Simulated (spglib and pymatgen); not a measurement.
```cif
data_Al4O24Sb4Sr8
_chemical_formula_sum 'Sr8 Al4 Sb4 O24'
_space_group_name_H-M_alt 'Fm-3m'
_space_group_IT_number 225
_space_group_name_Hall '-F 4 2 3'
_cell_length_a 7.85728
_cell_length_b 7.85728
_cell_length_c 7.85728
_cell_angle_alpha 90.000
_cell_angle_beta 90.000
_cell_angle_gamma 90.000
loop_
_atom_site_label
_atom_site_type_symbol
_atom_site_symmetry_multiplicity
_atom_site_Wyckoff_symbol
_atom_site_fract_x
_atom_site_fract_y
_atom_site_fract_z
_atom_site_occupancy
Sr1 Sr 8 c 0.25000 0.25000 0.25000 1
Al1 Al 4 a 0.00000 0.00000 0.00000 1
Sb1 Sb 4 b 0.50000 0.50000 0.50000 1
O1 O 24 e 0.00000 0.00000 0.24608 1
```

Problem. Decompose the zone-centre vibrations into irreducible representations and say which are IR or Raman active.

Solution. Point group m-3m, 10 atoms in the primitive cell, 30 modes. Γ = A1g + Eg + T1g + 2T2g + 5T1u + T2u. Acoustic: T1u. IR active: 4T1u. Raman active: A1g + Eg + 2T2g. Silent: T1g + T2u. (Labels as in phonopy's character tables, standard setting.)

Problem. Can this crystal be polar, piezoelectric or chiral, and how many independent tensor components has it?

Solution. 
* **Point group**: m-3m
* **Centre of inversion**: yes
* **Chiral (Sohncke) group**: no
* **Spontaneous polarisation**: forbidden
* **Dielectric tensor**: 1 independent; non-zero ε11, ε22, ε33
* **Piezoelectric tensor**: all zero
* **Elastic tensor**: 3 independent; non-zero C11, C12, C13, C22, C23, C33, C44, C55, C66

(Cartesian frame: a along x, b in the xy plane; Voigt indices.)

Structure: Materials Project mp-1208835, relaxed with DFT. Worked out with spglib and pymatgen to 0.01 Å.
